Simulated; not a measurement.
# Relaxing random alloy of the zinc-blende GaAs-GaSb line, x = 0.625 (64 atoms), part 2 of 2

Wanted: the relaxed structure of random alloy of the zinc-blende GaAs-GaSb line, x = 0.625 (64 atoms) and its electronic structure.

Kohn-Sham DFT, PBE, PAW (set soft_2), plane waves.

The cell: 32 Ga, 12 As and 20 Sb. The host structure and its lattice constant were typed by rule, without a check against the phase diagram. Spin–orbit coupling is left out.

So far. Step 3 (Cell and atoms relaxed): The relaxation changed the energy by -36.2 meV/atom, and atoms moved by 0.11 Å r.m.s., 0.18 Å at most.

**5. Single point at the relaxed geometry**

The electronic structure is read at the final geometry, in a run of its own.

Input file input.yaml:

```yaml
crystal:
  lattice:
    - [12.0857, -3.0e-05, 0.00043]
    - [-3.0e-05, 12.08695, 0.00043]
    - [0.00043, 0.00043, 12.08581]
  atoms:
    - { symbol: Ga, position: [0.99351, 0.0044, 0.0069] }
    - { symbol: As, position: [0.12042, 0.12239, 0.1228] }
    - { symbol: Ga, position: [0.00528, 0.24357, 0.24229] }
    - { symbol: Sb, position: [0.12259, 0.37751, 0.37069] }
    [... 54 atom lines left out ...]
    - { symbol: Ga, position: [0.5011, 0.76316, 0.7505] }
    - { symbol: As, position: [0.6299, 0.87705, 0.87704] }
    - { symbol: Ga, position: [0.75727, 0.50944, 0.75878] }
    - { symbol: As, position: [0.87724, 0.62823, 0.87997] }
    - { symbol: Ga, position: [0.75104, 0.75262, 0.48645] }
    - { symbol: Sb, position: [0.87349, 0.87376, 0.62526] }
kpoints:
  mp_grid: { grid: [2, 2, 2] }
hamiltonian:
  xc: pbe
scf:
  occupations: { method: fermi_dirac, width: 0.1 }
output:
  forces: true
  stress: true
  populations: true
  dos:
    method: { smearing: { sigma: 0.08 } }
    de: 0.05
    projected: { site_lists: { As: [As], Ga: [Ga], Sb: [Sb] } }
  eigenvalues: true
  write_density: true
  write_potential: true
  volumetric_format: npy
```

Command:

```console
> dft run input.yaml --threads 6 --pin off --max-ram 102400MiB --backend cuda --events-out ev --progress --plain --runs-dir out
```

Numbers of over 12 decimals in the logs are rounded to 6 here.

What it wrote:

```text
[...]
GPU FFT provider: cuFFT
GPU libraries: cuBLAS 13.8.2, cuFFT 12.4.0, cuSOLVER 12.3.4
Crystal: 64 atoms, lattice volume = 1765.486 Å³
Basis set: ecut = 420 eV, 34457 PW (Γ), exchange–correlation on 162×162×162 points (8 copies of the dense FFT grid, shifted against one another)
Bands: 538, of which v1, the nominal top of the filled ones, is band 448 counted from 1 (447 counted from 0)
Symmetry: 1 space group operations
[...]
k-points: 8
[...]
GPU buffer pool allocated for 531441 grid points (all kernels)
[...]
SCF iter   1: F=—  HF=-309033.662980 eV  |F-HF|=—  |Δ(HF+E_count)|=         —  Δρ=1.64e-3  dr2=1.15e-1  ethr=1.77e-3  ⟨swp⟩=6.0  Hψ=15805  notcnv=0  defer=27
[...]
SCF iter   9: F=-309033.612332 eV  HF=-309033.612332 eV  |F-HF|=3.48e-8  |Δ(HF+E_count)|=   8.98e-8  Δρ=1.12e-6  dr2=5.74e-8  ethr=1.12e-11  ⟨swp⟩=17.4  Hψ=42611  notcnv=0
SCF 1 converged in 9 iterations: F = -309033.612332 eV  dr2 = 5.74e-8
[...]
SCF converged after 9 iterations
Free energy (F): -309033.612332 eV
[...]
Internal energy: -309033.500294 eV  (E = F + TS)
E sigma→0 (E₀):  -309033.556313 eV
Entropy (-TS):   -0.112038 eV (-1.751 meV/atom)
Fermi energy:    7.408250 eV
[...]
--- Forces (eV/Å), atoms counted from 1 ---
  atom   1  Ga    -0.00064565    -0.00380141     0.00134831
  atom   2  As    -0.00119041     0.00006462    -0.00017460
  atom   3  Ga     0.00307571    -0.00084504     0.00040171
  atom   4  Sb    -0.00044362     0.00123271    -0.00204751
  atom   5  Ga    -0.00029215    -0.00049065    -0.00081072
  atom   6  Sb    -0.00133710     0.00108818    -0.00138278
  atom   7  Ga     0.00160535     0.00025737     0.00190956
  atom   8  Sb    -0.00101263    -0.00002263    -0.00026519
  atom   9  Ga     0.00174369    -0.00187871    -0.00195792
  atom  10  Sb    -0.00227880    -0.00006504     0.00101301
  atom  11  Ga     0.00211253     0.00148390     0.00107559
  atom  12  As    -0.00123632     0.00059043     0.00033662
  atom  13  Ga     0.00347319    -0.00097455    -0.00269596
  atom  14  Sb    -0.00293234     0.00014148     0.00056002
[...]
atom  63  Ga    -0.00044195    -0.00105349     0.00070902
  atom  64  Sb    -0.00128798     0.00000464    -0.00083058
  max |Σ_I F_I| component: 7.31e-6 eV/Å
--- Stress (GPa, compression-positive) ---
       -0.006287       0.000116       0.001087
        0.000116      -0.006571      -0.001244
        0.001087      -0.001244      -0.006343
  P = ⅓ Tr σ = -0.0064 GPa (-0.064 kbar)
--- Band table (eV; the first three rows and the last of 8) ---
[...]
--- Löwdin populations: 64 sites ---
  site symbol       q [e]
     0     Ga     13.0272
     1     As     15.0007
     2     Ga     13.2131
[...]
63     Sb     14.6895
  spilling = 0.001442 (of n_electrons = 896.000000)
```

Wall time 9.4 s (1 × NVIDIA H100 80GB HBM3 with 6 threads of AMD EPYC 7R13 (Zen 3), shared host); peak memory 3.3 GiB.

That memory is the host's; the program planned up to 24.9 GiB on the GPU.

The run gave:

- free energy: -309033.6123 eV
- free energy per atom: -4828.6502 eV/atom
- SCF cycles: 9
- pressure: -0.0064 GPa
- r.m.s. force component: 0.00128 eV/Å
- longest force: 0.0045 eV/Å
- Fermi energy: 7.408 eV
- levels partly filled by over 2 per cent: 13
- spilling of the projection: 0.001442

Löwdin charges by element (they lack the spilled electrons, 0.020 e an atom on average):

```csv
element,coordination,atoms,mean charge (e),spread,least,most
As,all,12,-0.0027,0.0044,-0.0158,0.002
Ga,all,32,-0.160,0.0923,-0.308,0.0643
Sb,all,20,0.321,0.008,0.310,0.344
```

Charge against the make-up of the first shell:

```csv
As neighbours of Ga,atoms,mean charge (e)
0,5,-0.301
1,12,-0.205
2,10,-0.11
3,4,-0.025
4,1,0.064
```

States in the cell by windows of 1 eV, zero at the Fermi level; the larger projections on atomic orbitals stand beside the total:

```csv
from (eV),to (eV),total,Ga p,Sb p,As p,Ga s,Sb s,As s
-14,-13,0.0,0.0,0.0,0.0,0.0,0.0,0.0
-13,-12,0.2,0.0,0.0,0.0,0.1,0.0,0.1
-12,-11,15.8,2.6,0.3,0.1,3.0,1.0,8.5
-11,-10,17.5,3.5,0.4,0.2,2.7,4.6,5.9
-10,-9,29.0,6.6,0.6,0.3,3.5,16.6,1.0
-9,-8,1.5,0.4,0.0,0.0,0.0,1.0,0.0
-8,-7,0.0,0.0,0.0,0.0,0.0,0.0,0.0
-7,-6,34.3,2.4,7.5,5.8,16.6,1.2,0.6
-6,-5,15.5,1.6,3.6,2.3,6.0,1.4,0.5
-5,-4,9.3,0.9,1.9,1.6,3.2,1.1,0.5
-4,-3,32.2,11.5,9.3,8.6,1.6,0.6,0.3
-3,-2,48.5,16.9,16.8,12.2,1.5,0.6,0.3
-2,-1,40.7,12.8,18.2,8.3,0.7,0.2,0.1
-1,0,11.7,2.9,6.2,2.1,0.2,0.0,0.1
0,1,4.6,1.1,0.7,0.5,1.4,0.4,0.3
1,2,36.6,9.4,7.5,4.8,8.5,2.3,1.5
2,3,39.8,14.1,7.8,3.8,6.4,2.8,1.3
3,4,41.7,22.8,6.6,3.6,1.9,1.3,0.4
```

Between -26 and -14 eV lie 320 more states.

The stored curve holds about 576 of the 896 electrons; the rest, give or take the few that broadening carries across the Fermi level, lie in deeper levels below its range.

The levels nearest the highest filled one (over half full), pooled over k-points and spins:

```csv
level less the highest filled one (eV),occupation
-0.191,1.88
-0.190,1.88
-0.155,1.84
-0.0213,1.49
-0.0198,1.49
0,1.41
0.329,0.163
0.398,0.085
0.415,0.072
0.429,0.063
0.549,0.019
0.593,0.013
```

Valence density in the ac plane at fractional y = 0.118, with atoms of As and Sb within 0.2 Å of it. It is the smooth field of the valence electrons, not physical close to the nuclei.

Values in e/Å³, 13 rows by 16 columns, each cell a mean:
```
 0  0  0  0  0  1  1  0  0  0  0  0  0  1  1  0
 0  0  0  0  0  6  9  1  0  0  0  0  0  7 12  1
 0  0  0  0  0  1  1  0  0  0  0  0  0  1  1  0
 0  0  0  0  0  0  0  0  0  0  0  0  0  0  0  0
 0  5  8  1  0  0  0  0  0  5  9  1  0  0  0  0
 0  2  3  0  0  0  0  0  0  2  3  0  0  0  0  0
 0  0  0  0  0  0  0  0  0  0  0  0  0  0  0  0
 0  0  0  0  0  3  5  0  0  0  0  0  0  3  5  0
 0  0  0  0  0  4  6  0  0  0  0  0  0  4  7  1
 0  0  0  0  0  0  0  0  0  0  0  0  0  0  0  0
 0  2  2  0  0  0  0  0  0  1  3  0  0  0  0  0
 0  8 10  0  0  0  0  0  0  5 12  1  0  0  0  0
 0  0  0  0  0  0  0  0  0  0  0  0  0  0  0  0
```
Columns run along a (12.1 Å), rows up along c (12.1 Å). Atoms in or near the plane, at fractional coordinates: As at (0.12, 0.12), Sb at (0.37, 0.37), Sb at (0.12, 0.63), Sb at (0.38, 0.88), As at (0.63, 0.12), Sb at (0.88, 0.37), Sb at (0.63, 0.63), As at (0.88, 0.88).

Electrostatic potential energy in the ac plane at fractional y = 0.118, with atoms of As and Sb within 0.2 Å of it. With pseudopotentials it is smooth inside the atoms' cores, unlike the true potential.

Values in eV, 13 rows by 16 columns, each cell a mean:
```
  9  10  10  10   7  -5  -7   4   9  10  10  10   8  -1  -1   6
 10  11  11  10   2 -18 -19  -5  10  11  11  10   5   0   5   0
 10  10  10  10   7  -4  -7   5  10  10  10   9   8   1   0   7
  8   1  -1   7   9  10  10  10   8   1  -1   7   9  10  10  10
  2 -18 -18  -4  10  11  11  10   2 -18 -19  -4  10  11  11  10
  6 -11 -13   2  10  11  11  10   6 -10 -13   2  10  11  11  10
  9   9   9   9   9   7   6   9   9   9   9   9   9   7   7   9
 10  11  11  10   4 -15 -17  -1  10  11  11  10   4 -14 -16  -1
 10  11  11  10   3 -16 -18  -2  10  11  11  10   3 -16 -18  -3
  9  10   9   9   8   5   4   8   9  10  10   9   9   5   4   8
  7  -2  -2   6  10  11  11  10   8  -2  -2   4  10  11  11  10
  4   0   2   2  10  11  11  11   6  -2   5  -1  10  11  11  10
  8   3   2   8  10  10  10  10   9   4   2   7   9  10  10   9
```
Columns run along a (12.1 Å; values clipped at the 3rd and 97th percentile), rows up along c (12.1 Å). Atoms in or near the plane, at fractional coordinates: As at (0.12, 0.12), Sb at (0.37, 0.37), Sb at (0.12, 0.63), Sb at (0.38, 0.88), As at (0.63, 0.12), Sb at (0.88, 0.37), Sb at (0.63, 0.63), As at (0.88, 0.88).

Mean Löwdin charges: As -0.00, Ga -0.16, Sb +0.32 e. Charges this small depend on the projection, at times even in sign. The charge on Ga changes by +0.092 e for each As neighbour that takes the place of another kind, on average. Just under the Fermi level the largest share is Sb p (56 % of the projected weight), just over it Ga s (35 % of the projected weight).

A closer look about Ga19, whose charge lies farthest from its element's mean: 8 atoms, nearest first, numbered in the order of the input, with positions taken from that point.

```csv
atom,x,y,z,distance (Å),bonds,Löwdin charge (e)
Ga19,0.00,0.00,0.00,0.00,4,0.06
As54,-1.47,-1.45,1.49,2.55,4,0.00
As18,1.45,-1.50,-1.49,2.56,4,0.00
As20,1.51,1.47,1.49,2.58,4,0.00
As56,-1.50,1.49,-1.49,2.58,4,-0.02
Ga23,2.95,-0.08,-2.89,4.13,4,-0.21
Ga53,-2.90,-2.96,0.08,4.14,4,-0.20
Ga5,2.87,3.00,0.00,4.15,4,-0.11
```

The column of bonds counts only the pairs Ga-Sb within 3.08 Å, Ga-As within 2.98 Å; other neighbours, such as metal atoms beside each other in a compound, aren't counted, and periodic images can show an atom twice.

**6. Functional r2SCAN (500 eV)**

The meta-GGA r2SCAN uses the kinetic energy density as well as the density and its gradient. Besides, the cutoff goes from 420 to 500 eV.

This step: Kohn-Sham DFT, r2SCAN, PAW (set soft_2), plane waves.

Edit input.yaml of step 5 so:

```diff
@@ -10,3 +10,3 @@
 hamiltonian:
-  xc: pbe
+  xc: r2scan
 scf:
@@ -22,4 +22 @@
   eigenvalues: true
-  write_density: true
-  write_potential: true
-  volumetric_format: npy
```

What it wrote:

```text
[...]
GPU FFT provider: cuFFT
GPU libraries: cuBLAS 13.8.2, cuFFT 12.4.0, cuSOLVER 12.3.4
Crystal: 64 atoms, lattice volume = 1765.486 Å³
Basis set: ecut = 500 eV, 44713 PW (Γ), exchange–correlation on 360×360×360 points (64 copies of the dense FFT grid, shifted against one another)
Bands: 538, of which v1, the nominal top of the filled ones, is band 448 counted from 1 (447 counted from 0)
Symmetry: 1 space group operations
[...]
k-points: 8
[...]
GPU buffer pool allocated for 729000 grid points (all kernels)
[...]
SCF iter   1: F=—  HF=-309663.924051 eV  |F-HF|=—  |Δ(HF+E_count)|=         —  Δρ=7.69e-3  dr2=4.32e-1  dr2_τ=9.41e-2  ethr=1.77e-3  ⟨swp⟩=6.1  Hψ=16010  notcnv=0  defer=24
[...]
SCF iter   8: F=—  HF=-309664.110652 eV  |F-HF|=—  |Δ(HF+E_count)|=   1.22e-7  Δρ=4.06e-6  dr2=5.35e-7  dr2_τ=5.78e-9  ethr=5.17e-10  ⟨swp⟩=2.0  Hψ=6243  notcnv=0  defer=374
SCF iter   9: F=-309664.110652 eV  HF=-309664.110652 eV  |F-HF|=2.07e-8  |Δ(HF+E_count)|=   1.41e-7  Δρ=1.59e-6  dr2=5.67e-8  dr2_τ=8.21e-10  ethr=1.12e-11  ⟨swp⟩=11.0  Hψ=20976  notcnv=0
SCF 1 converged in 9 iterations: F = -309664.110652 eV  dr2 = 5.67e-8
[...]
SCF converged after 9 iterations
Free energy (F): -309664.110652 eV
[...]
Internal energy: -309664.028772 eV  (E = F + TS)
E sigma→0 (E₀):  -309664.069712 eV
Entropy (-TS):   -0.081880 eV (-1.279 meV/atom)
Fermi energy:    7.244598 eV
[...]
Σ components = -309664.110652   (vs F -309664.110652, Δ=0.00e0)
--- Forces (eV/Å), atoms counted from 1 ---
  atom   1  Ga     0.00845265     0.00892242    -0.00343988
  atom   2  As    -0.03808470     0.01536349     0.01622154
  atom   3  Ga     0.00466468    -0.00069217    -0.01212544
  atom   4  Sb    -0.00052473     0.00427394    -0.02037852
[...]
atom  64  Sb     0.01624700    -0.01579247    -0.00251383
  max |Σ_I F_I| component: 3.25e-6 eV/Å
--- Stress (GPa, compression-positive) ---
       -2.171381       0.000892       0.006242
        0.000892      -2.173331      -0.000141
        0.006242      -0.000141      -2.171504
  P = ⅓ Tr σ = -2.1721 GPa (-21.721 kbar)
--- Band table (eV; the first three rows and the last of 8) ---
[...]
--- Löwdin populations: 64 sites ---
  site symbol       q [e]
     0     Ga     12.9917
     1     As     15.0351
     2     Ga     13.1889
[...]
63     Sb     14.7088
  spilling = 0.001561 (of n_electrons = 896.000000)
```

It took 10 s on 1 × NVIDIA H100 80GB HBM3 with 6 threads; peak memory 4 GiB; 25 s of CPU time.

That memory is the host's; the program planned up to 28 GiB on the GPU.

Geometry and reference: those of the single point at the relaxed geometry.

Forces differ from those of the single point at the relaxed geometry by 14 meV/Å r.m.s.; the pressure by -2.2 GPa.

**7. Functional PBEsol**

PBEsol restores the gradient expansion of exchange for slowly varying densities and usually gives shorter bonds in solids than PBE.

This step: Kohn-Sham DFT, PBEsol, PAW (set soft_2), plane waves.

Edit input.yaml of step 6 so:

```diff
@@ -10,3 +10,3 @@
 hamiltonian:
-  xc: r2scan
+  xc: pbesol
 scf:
```

What it wrote:

```text
[...]
GPU FFT provider: cuFFT
GPU libraries: cuBLAS 13.8.2, cuFFT 12.4.0, cuSOLVER 12.3.4
Crystal: 64 atoms, lattice volume = 1765.486 Å³
Basis set: ecut = 420 eV, 34457 PW (Γ), exchange–correlation on 162×162×162 points (8 copies of the dense FFT grid, shifted against one another)
Bands: 538, of which v1, the nominal top of the filled ones, is band 448 counted from 1 (447 counted from 0)
Symmetry: 1 space group operations
[...]
k-points: 8
[...]
GPU buffer pool allocated for 531441 grid points (all kernels)
[...]
SCF iter   1: F=—  HF=-305710.892684 eV  |F-HF|=—  |Δ(HF+E_count)|=         —  Δρ=3.00e-3  dr2=2.78e-1  ethr=1.77e-3  ⟨swp⟩=6.0  Hψ=15818  notcnv=0  defer=27
[...]
SCF iter   8: F=—  HF=-305710.781926 eV  |F-HF|=—  |Δ(HF+E_count)|=   3.49e-7  Δρ=1.98e-6  dr2=1.01e-7  ethr=2.20e-10  ⟨swp⟩=2.0  Hψ=7569  notcnv=0  defer=159
SCF iter   9: F=-305710.781926 eV  HF=-305710.781926 eV  |F-HF|=1.16e-10  |Δ(HF+E_count)|=   3.47e-8  Δρ=7.50e-7  dr2=1.66e-8  ethr=1.12e-11  ⟨swp⟩=10.6  Hψ=19249  notcnv=0
SCF 1 converged in 9 iterations: F = -305710.781926 eV  dr2 = 1.66e-8
[...]
SCF converged after 9 iterations
Free energy (F): -305710.781926 eV
[...]
Internal energy: -305710.655981 eV  (E = F + TS)
E sigma→0 (E₀):  -305710.718953 eV
Entropy (-TS):   -0.125945 eV (-1.968 meV/atom)
Fermi energy:    7.255698 eV
[...]
Σ components = -305710.781926   (vs F -305710.781926, Δ=0.00e0)
--- Forces (eV/Å), atoms counted from 1 ---
  atom   1  Ga    -0.00050412     0.00256900     0.00200772
  atom   2  As    -0.01688735     0.00839517     0.00753013
  atom   3  Ga     0.00365424    -0.00111996    -0.00662959
  atom   4  Sb     0.00011787     0.00259037    -0.01062510
[...]
atom  64  Sb     0.00683160    -0.00745244    -0.00156693
  max |Σ_I F_I| component: 1.02e-5 eV/Å
--- Stress (GPa, compression-positive) ---
       -2.470242      -0.000937       0.000970
       -0.000937      -2.470783      -0.002434
        0.000970      -0.002434      -2.470280
  P = ⅓ Tr σ = -2.4704 GPa (-24.704 kbar)
--- Band table (eV; the first three rows and the last of 8) ---
[...]
--- Löwdin populations: 64 sites ---
  site symbol       q [e]
     0     Ga     13.0391
     1     As     14.9893
     2     Ga     13.2201
[...]
63     Sb     14.6854
  spilling = 0.001381 (of n_electrons = 896.000000)
```

The job ended after 11 s (1 × NVIDIA H100 80GB HBM3 with 6 threads; peak memory 3.3 GiB; 17 s of CPU time).

That memory is the host's; the program planned up to 24.9 GiB on the GPU.

Geometry and reference: those of the single point at the relaxed geometry.

Forces differ from those of the single point at the relaxed geometry by 6.6 meV/Å r.m.s.; the pressure by -2.5 GPa.

**8. Cost against change**

Differences are against the single point at the relaxed geometry (Kohn-Sham DFT, PBE, PAW (set soft_2), plane waves), whose r.m.s. force component is 0.00128 eV/Å. Times are for 1 × NVIDIA H100 80GB HBM3 with 6 threads of AMD EPYC 7R13 (Zen 3), shared host. The reference's time includes grids, which some other runs skip.

```csv
run,"Δ force, r.m.s. (meV/Å)",Δ pressure (GPa),cycles,time,host memory (GiB),planned on the GPU (GiB)
reference,-,-,9,9.4 s,3.3,25
functional r2SCAN (500 eV),13.8,-2.17,9,10 s,4.0,28
functional PBEsol,6.58,-2.46,9,11 s,3.3,25
```

**9. Results**

| Item | Value |
| --- | --- |
| energy change in the relaxation | -36.23 meV/atom |
| r.m.s. displacement | 0.11 Å |
| largest displacement | 0.185 Å |
| free energy per atom | -4828.6502 eV/atom |
| density | 5.235 g/cm³ |
| pressure | -0.0064 GPa |
| r.m.s. force component | 0.00128 eV/Å |
| wall time of the 5 DFT runs | 56 s |

In words: Relaxation lowers the energy by 36.2 meV/atom and moves atoms by 0.11 Å r.m.s.; the r.m.s. force component goes from 0.43 to 0.0013 eV/Å. Displacements are taken in the final cell, so they leave out its strain. By the final cutoffs no bond was broken or made. The cell grew by 0.3 % in volume. From the first step to the last the energy fell by 2.319 eV, across changes of basis, and the largest move was 0.18 Å (Ga11, with 2 other atoms within 2 % of it). The Ga-As bonds change most in mean length: from 2.614 Å (spread 0.024) to 2.533 Å (spread 0.023). With the cutoffs above, all As atoms have 4, all Ga atoms have 4 and all Sb atoms have 4 bonded neighbours. Levels near the Fermi energy are neither full nor empty under the smearing, so no gap is quoted.

Among the changes of functional, dispersion, potentials or spin set against this reference, functional r2SCAN (500 eV) moves the forces most, by 14 meV/Å r.m.s.

[Logs are printed without paths, hosts, clocks, repeated set-up lines and the standing remarks that a program may print on its own settings, such as how far it seeks lower states.]

[Hosts, paths, dates, database ids (printed as entryN), source tags and the programs' standing remarks are cut or masked in the printed files.]
